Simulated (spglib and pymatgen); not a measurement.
KZrCuF$_{7}$ structure problem

This cell was written in a non-standard basis with a shifted origin.

```cif
data_Cu4F28K4Zr4
_chemical_formula_sum 'Cu4 F28 K4 Zr4'
_space_group_name_H-M_alt 'P 1'
_space_group_IT_number 1
_cell_length_a 13.30857
_cell_length_b 7.76077
_cell_length_c 8.52801
_cell_angle_alpha 56.672
_cell_angle_beta 50.149
_cell_angle_gamma 69.386
loop_
_space_group_symop_operation_xyz
  'x, y, z'
loop_
_atom_site_label
_atom_site_type_symbol
_atom_site_fract_x
_atom_site_fract_y
_atom_site_fract_z
_atom_site_occupancy
Cu1 Cu 0.25827 0.33200 0.23046 1
Cu2 Cu 0.39807 0.86760 0.82286 1
Cu3 Cu 0.75827 0.86760 0.46266 1
Cu4 Cu 0.89807 0.33200 0.59066 1
F1 F 0.21407 0.04460 0.41836 1
F2 F 0.07817 0.32720 0.05156 1
F3 F 0.57817 0.87240 0.27896 1
F4 F 0.71807 0.19080 0.84126 1
F5 F 0.21807 0.00880 0.93226 1
F6 F 0.71467 0.54880 0.16566 1
F7 F 0.94227 0.04460 0.69016 1
F8 F 0.93827 0.00880 0.21206 1
F9 F 0.44227 0.15500 0.63496 1
F10 F 0.43827 0.19080 0.12106 1
F11 F 0.07817 0.43180 0.36066 1
F12 F 0.31477 0.34680 0.43736 1
F13 F 0.34157 0.85280 0.61596 1
F14 F 0.34157 0.85280 0.15756 1
F15 F 0.31477 0.34680 0.89576 1
F16 F 0.82817 0.59980 0.52666 1
F17 F 0.71407 0.15500 0.36316 1
F18 F 0.81477 0.85280 0.68436 1
F19 F 0.57817 0.87240 0.00176 1
F20 F 0.57817 0.76780 0.69266 1
F21 F 0.44167 0.54880 0.43866 1
F22 F 0.84157 0.34680 0.36896 1
F23 F 0.84157 0.34680 0.91056 1
F24 F 0.07817 0.32720 0.77436 1
F25 F 0.94167 0.65080 0.88766 1
F26 F 0.81477 0.85280 0.14276 1
F27 F 0.32817 0.59980 0.02666 1
F28 F 0.21467 0.65080 0.61466 1
K1 K 0.07817 0.80960 0.92966 1
K2 K 0.07817 0.80960 0.41386 1
K3 K 0.57817 0.39000 0.12366 1
K4 K 0.57817 0.39000 0.63946 1
Zr1 Zr 0.39707 0.86740 0.32396 1
Zr2 Zr 0.25927 0.33220 0.72936 1
Zr3 Zr 0.75927 0.86740 0.96176 1
Zr4 Zr 0.89707 0.33220 0.09156 1
```

Question: Reduce this cell to its standard setting and name the space group.

Answer: Orthorhombic, point group mmm, Pearson symbol oS80; the primitive cell holds 40 atoms. Sites, in one of the equivalent choices of origin:

Space group Cmcm (No. 63); a = 8.5280 Å, b = 12.9688 Å, c = 10.2172 Å, α = 90.00°, β = 90.00°, γ = 90.00°

```csv
atom,site,symmetry,x,y,z
K,8g,..m,0.2579,0.1049,0.2500
Zr,8f,m..,0.0000,0.1338,0.5689
Cu,8f,m..,0.0000,0.3661,0.0699
F,16h,1,0.2708,0.3735,0.0134
F,8f,m..,0.0000,0.2224,0.1141
F,8f,m..,0.0000,0.0255,0.1135
F,8g,..m,0.3614,0.3637,0.2500
F,8f,m..,0.0000,0.7045,0.1101
F,4c,m2m,0.0000,0.4160,0.2500
F,4b,2/m..,0.0000,0.5000,0.0000
```

Structure: Materials Project mp-554117, relaxed with DFT. Worked out with spglib and pymatgen to 0.01 Å.
